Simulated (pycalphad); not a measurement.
# Effect of Ta content in Ti-Ta

All values are pycalphad results on the COST 507 light-alloy database (1999) (1 atm), not direct measurements. These are 1990s assessments: newer ones move some temperatures and phases. Amounts are mole fractions of atoms. Kinetics are ignored, which matters at the lower temperatures.

```csv
alloy,liquidus (°C),first solid,solidus (°C),phases at 702 °C
Ti-1.38Ta (at.%),1686,BCC_A2,1679,HCP_A3 1.00
Ti-2.77Ta (at.%),1703,BCC_A2,1690,HCP_A3 1.00
Ti-4.15Ta (at.%),1720,BCC_A2,1701,"HCP_A3 0.93, BCC_A2 0.07"
Ti-5.54Ta (at.%),1737,BCC_A2,1712,"HCP_A3 0.82, BCC_A2 0.18"
Ti-8.31Ta (at.%),1770,BCC_A2,1733,"HCP_A3 0.61, BCC_A2 0.39"
Ti-11.08Ta (at.%),1802,BCC_A2,1754,"BCC_A2 0.60, HCP_A3 0.40"
```

BCC_A2 is bcc; HCP_A3 is hcp.
